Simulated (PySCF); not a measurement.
Gas-phase reaction: ZrCl2(OH)2 + 2 HCl = ZrCl4.H2O + OH + H

Computed with PySCF and rigid-rotor harmonic-oscillator thermochemistry at 1 bar. † marks an energy on the PBE0/def2-TZVP geometry and frequencies. MP2 freezes the core. Open shells (unrestricted): OH (multiplicity 2), H (multiplicity 2); the rest are closed-shell singlets. Spin-orbit splitting is ignored; it lowers the true energy and changes the entropy of OH. Zr: scalar-relativistic def2 core potential, no spin-orbit coupling. Adducts (ZrCl4.H2O) have no counterpoise correction, and HF, PBE, BLYP, B3LYP and PBE0 lack dispersion. ZrCl2(OH)2, ZrCl4.H2O: computed as isolated molecules; such fragments, hydroxides, amides, oligomers or adducts are transient or little studied in the gas. MP2 isn't extrapolated to the basis-set limit.

M06-2X/def2-TZVP† gives ΔH°(298 K) = 383 kJ.

Task: What do ωB97M-V/def2-TZVP†, PBE0/def2-SVP†, MP2/def2-SVP† give?

Result: ωB97M-V/def2-TZVP†: 398 kJ; PBE0/def2-SVP†: 374 kJ; MP2/def2-SVP†: 383 kJ. For scale, ΔH°(298 K) is 383 kJ at this level, 398 kJ at ωB97M-V/def2-TZVP†, and runs from 264 to 456 kJ over the 17 levels computed.
